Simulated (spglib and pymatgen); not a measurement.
A powder of Y(Mo$_{3}$Se$_{4}$)$_{2}$ is trigonal.

Simulated powder pattern, Cu Kα, λ = 1.54184 Å (kinematic, ideal powder, no thermal factors, no anomalous dispersion; the 18 strongest lines at most, above 1 %, up to 2θ = 90°):

```json
[
 {"2θ (°)": "13.05", "I/Imax (%)": "88"},
 {"2θ (°)": "18.38", "I/Imax (%)": "15"},
 {"2θ (°)": "29.29", "I/Imax (%)": "30"},
 {"2θ (°)": "29.60", "I/Imax (%)": "22"},
 {"2θ (°)": "32.40", "I/Imax (%)": "53"},
 {"2θ (°)": "32.55", "I/Imax (%)": "36"},
 {"2θ (°)": "37.25", "I/Imax (%)": "16"},
 {"2θ (°)": "39.38", "I/Imax (%)": "33"},
 {"2θ (°)": "40.11", "I/Imax (%)": "68"},
 {"2θ (°)": "41.95", "I/Imax (%)": "44"},
 {"2θ (°)": "42.30", "I/Imax (%)": "17"},
 {"2θ (°)": "44.34", "I/Imax (%)": "100"},
 {"2θ (°)": "45.72", "I/Imax (%)": "27"},
 {"2θ (°)": "50.58", "I/Imax (%)": "27"},
 {"2θ (°)": "57.70", "I/Imax (%)": "32"},
 {"2θ (°)": "68.17", "I/Imax (%)": "18"},
 {"2θ (°)": "83.60", "I/Imax (%)": "31"},
 {"2θ (°)": "89.38", "I/Imax (%)": "18"}
]
```

Q: Assign Miller indices and find the cell.

A: Centring R, a = 9.531 Å, b = 9.531 Å, c = 11.906 Å, α = 90.00°, β = 90.00°, γ = 120.00°. Lines: 13.05° (1 0 -1 1), 18.38° (0 1 -1 2), 29.29° (1 1 -2 3)+(2 -1 -1 3), 29.60° (3 -1 -2 1)+(2 1 -3 1), 32.40° (3 -2 -1 2)+(1 2 -3 2), 32.55° (3 0 -3 0), 37.25° (0 2 -2 4), 39.38° (0 1 -1 5), 40.11° (4 -3 -1 1)+(1 3 -4 1), 41.95° (2 1 -3 4)+(3 -1 -2 4), 42.30° (3 1 -4 2)+(4 -1 -3 2), 44.34° (2 2 -4 3)+(4 -2 -2 3), 45.72° (0006), 50.58° (5 -3 -2 2)+(2 3 -5 2), 57.70° (3 2 -5 4)+(5 -2 -3 4), 68.17° (6 0 -6 0), 83.60° (2 2 -4 9)+(5 3 -8 2), 89.38° (8 -5 -3 4)+(3 5 -8 4). The structure behind the pattern has space group R-3, hexagonal axes (No. 148); the lines alone need not fix it.

Coordinates from mp-1103848 of the Materials Project (computed, not measured). Worked out with spglib and pymatgen to 0.01 Å.
